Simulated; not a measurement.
# Co(0001) / 1 layer Ru(0001) / Co(0001): resistance against film thickness, part 3 of 3

How does the resistance across the layers grow with the film in Co(0001) / 1 layer Ru(0001) / Co(0001)?

unnamed code; plane-wave DFT, PBE, PAW files, collinear spin; ballistic transport by layer matching (Landauer), zero bias; PAW set soft_1.

So far. Step 6 (With 9 layers, k-mesh 17×17×1, film layers 9): The conductance of the junction is 8.1e14 S/m², 0.78 % under the 8.2e14 S/m² of the last finished run, within the error estimates, leads' steps apart, of 3.1 and 4.7 %. The estimate from the leads' steps, 14 %, is larger still.

### 8. With 3 layers

The run is repeated with changed settings as a check of sensitivity.

This step: plane-wave DFT, PBE, PAW files, collinear spin; ballistic transport by layer matching (Landauer), zero bias; changed: output.transmission.kmesh = [8, 8]; PAW set soft_1.

System of this step: Co(0001) / 3 layers Ru(0001) / Co(0001). The cell holds 12 atoms: 9 Co and 3 Ru. Its edges and angles: a = 2.505 Å, b = 2.505 Å, c = 25.893 Å, α = 90.0°, β = 90.0°, γ = 120.0°. It derives from Co and Ru. Regions: lead, 9 atoms (9 Co); films, 3 atoms (3 Ru). The structure is stacked along c, and the current runs across the ab planes.

The input, input.yaml:

```yaml
crystal:
  lattice:
    - [2.5054, 0.0, 0.0]
    - [-1.2527, 2.1697400466, 0.0]
    - [0.0, 0.0, 25.8932850448]
  atoms:
    - { symbol: Co, position: [0.3333333333, 0.6666666667, 0.0394822441], spin: 2.0 }
    - { symbol: Co, position: [0.6666666667, 0.3333333333, 0.1184467322], spin: 2.0 }
    - { symbol: Co, position: [0.3333333333, 0.6666666667, 0.1974112204], spin: 2.0 }
    - { symbol: Co, position: [0.6666666667, 0.3333333333, 0.2763757085], spin: 2.0 }
    - { symbol: Ru, position: [0.3333333333, 0.6666666667, 0.364077887] }
    - { symbol: Ru, position: [0.6666666667, 0.3333333333, 0.4605177559] }
    - { symbol: Ru, position: [0.3333333333, 0.6666666667, 0.5569576248] }
    - { symbol: Co, position: [0.6666666667, 0.3333333333, 0.6446598033], spin: 2.0 }
    - { symbol: Co, position: [0.3333333333, 0.6666666667, 0.7236242915], spin: 2.0 }
    - { symbol: Co, position: [0.6666666667, 0.3333333333, 0.8025887796], spin: 2.0 }
    - { symbol: Co, position: [0.3333333333, 0.6666666667, 0.8815532678], spin: 2.0 }
    - { symbol: Co, position: [0.6666666667, 0.3333333333, 0.9605177559], spin: 2.0 }
magnetization:
  spin_polarized: true
kpoints:
  mp_grid: { grid: [17, 17, 1] }
hamiltonian:
  xc: pbe
  pseudopotentials: { kind: paw, paw: { folder: soft_1 } }
scf:
  occupations: { method: fermi_dirac, width: 0.1 }
output:
  transmission: { leads: [[0, 2]], kmesh: [8, 8], e_range: [-0.27, 0.27], de: 0.036 }
  write_potential: true
  write_density: true
  volumetric_format: npy
```

Command:

```sh
> dft run input.yaml --threads 8 --pin off --max-ram 15360MiB --backend cpu --events-out ev --progress --plain --runs-dir out
```

Numbers of over 12 decimals in the logs are rounded to 6 here.

Output:

```text
[...]
Crystal: 12 atoms, lattice volume = 140.758 Å³
Basis set: ecut = 420 eV, 2745 PW (Γ)
Bands: 132, of which v1, the nominal top of the filled ones, is band 101 counted from 1 (100 counted from 0)
Symmetry: 12 space group operations
[...]
k-points: 33 of 289 (time reversal used)
[...]
Starting moments: Σ|m| = 18 μB on 9 of 12 sites
[...]
SCF iter   1: F=—  HF=-63767.031694 eV  |F-HF|=—  |Δ(HF+E_count)|=         —  Δρ=6.13e-2 (↑6.13e-2 ↓5.97e-2)  dr2=2.35e2  dr2_m=5.46e-1  M=14.302 μB ∫|m|=15.085 μB  β_m=0.30  ethr=3.10e-3  ⟨swp⟩=5.0  Hψ=26572  notcnv=0  defer=292
[...]
SCF iter  24: F=-63769.752058 eV  HF=-63769.752058 eV  |F-HF|=8.05e-9  |Δ(HF+E_count)|=   1.08e-9  Δρ=1.32e-6 (↑4.02e-7 ↓1.32e-6)  dr2=8.61e-9  dr2_m=3.31e-10  M=14.546 μB ∫|m|=16.166 μB  ethr=2.15e-11  ⟨swp⟩=8.6  Hψ=24275  notcnv=0
SCF 1 converged in 24 iterations: F = -63769.752058 eV  dr2 = 8.61e-9
[...]
transmission: 72 of 720 steps passed
transmission: 144 of 720 steps passed
[...]
transmission: 720 of 720 steps passed
SCF converged after 24 iterations
Magnetization: 14.5464 μB (107.7732 up, 93.2268 down)
Absolute magnetization: 16.1879 μB (∫|ρ↑−ρ↓|, with the PAW one-centre terms)
[...]
Per-site moments (μB) at R_I (Å): [(1.716779, 1.033141), (1.713843, 1.033141), (1.725475, 1.033141), (1.614702, 1.033141), (-0.000650945, 1.033477), (-0.030796, 1.033477), (-0.000650945, 1.033477), (1.614702, 1.033141), (1.725475, 1.033141), (1.713843, 1.033141), (1.716779, 1.033141), (1.714236, 1.033141)]
Free energy (F): -63769.752058 eV
[...]
Internal energy: -63769.332401 eV  (E = F + TS)
E sigma→0 (E₀):  -63769.542230 eV
Entropy (-TS):   -0.419657 eV (-34.971 meV/atom)
Fermi energy:    19.687951 eV
[...]
--- Band table (eV; the first three rows and the last of 66) ---
  k-point 0 ↑: bands = [... 97 lower, 18.1159, 18.1159, 18.2488, 18.3002, 18.3002, 18.4585, 18.4677, 18.4677, ... 27 higher]
  k-point 1 ↑: bands = [... 97 lower, 17.9233, 18.0084, 18.1000, 18.1151, 18.2556, 18.2894, 18.3173, 18.4610, ... 27 higher]
  k-point 2 ↑: bands = [... 97 lower, 17.8519, 17.9059, 17.9332, 18.0743, 18.1233, 18.2721, 18.3598, 18.4473, ... 27 higher]
  k-point 32 ↓: bands = [... 97 lower, 20.4469, 20.5188, 20.6018, 20.6068, 20.6391, 20.6639, 20.6818, 20.7193, ... 27 higher]
--- Transmission ---
  basis      : 55 plane waves across, 36 finite elements along
  points     : 10, standing for a mesh of 8 x 8
[...]
filled         : 2.9 meV under the level at which it is neutral
    channels       : 5.625000e-1 up, 1.296875e0 down
[...]
slowest decay  : 0.1176 /Å at (0.0000, 0.0000)
  junction   : crystal 0 to crystal 0, -0.70 to 21.11 Å
    transmission   : 4.373007e-1 up, 8.170262e-1 down
[...]
resistance     : 3.5152e-4 Ω µm² beyond half of each lead's own
```

The job ended after 58 s (8 threads of Intel Xeon at 2.70GHz, shared host; peak memory 1.6 GiB; 6.6 min of CPU time).

Residual by cycle:

cycle, log10 residual and a bar from the least value:
```
        1        2.4 ##############################
        3        0.5 #########################
        5        0.1 #######################
        7       -0.6 #####################
        9       -2.0 #################
       11       -2.1 #################
       14       -3.5 #############
       16       -5.1 #########
       18       -6.8 ####
       20       -6.5 ####
       22       -6.1 ######
       24       -8.1
```

The run finished with changed settings (output.transmission.kmesh = [8, 8]); it serves as a test.

Side by side:

```
                                                                          quantity  this run  sound run  difference
                                          ballistic conductance of the lead (S/m²)  1.293e15   1.336e15     -4.3e13
                                                    lead conductance per cell (G₀)   0.90696    0.93734     -0.0304
                                                conductance of the junction (S/m²)  8.692e14   8.531e14      1.6e13
                                                junction conductance per cell (G₀)   0.60982    0.59856      0.0113
area resistance that the stack adds (contact term taken off, spin by spin) (fΩ m²)   0.35152    0.40412     -0.0526
```

One result that differs is the area resistance that the stack adds (contact term taken off, spin by spin), 0.352 fΩ m² against 0.404 fΩ m².

### 9. What came out

```yaml
area_resistance_1_layer: 0.269 fΩ m²
area_resistance_3_layers: 0.404 fΩ m²
area_resistance_5_layers: 0.376 fΩ m²
area_resistance_7_layers: 0.438 fΩ m²
area_resistance_9_layers: 0.447 fΩ m²
```

In words: The stack adds 0.27 fΩ m² with 1 layer and 0.45 fΩ m² with 9. From 3 layers on no step exceeds the two runs' error estimates together, as expected where only the two interfaces scatter; half the mean, 0.21 fΩ m², is a rough coherent figure for one interface. Atoms sit on ideal sites and aren't relaxed. One magnetic start was tried, and the two spins conduct in parallel without mixing. Ru(0001) is compressed by 7.4 % in plane to fit Co(0001).

[Logs are printed without paths, hosts, clocks, repeated set-up lines and the standing remarks that a program may print on its own settings, such as how far it seeks lower states.]

[Hosts, paths, dates, database ids (printed as entryN), source tags and the programs' standing remarks are cut or masked in the printed files.]
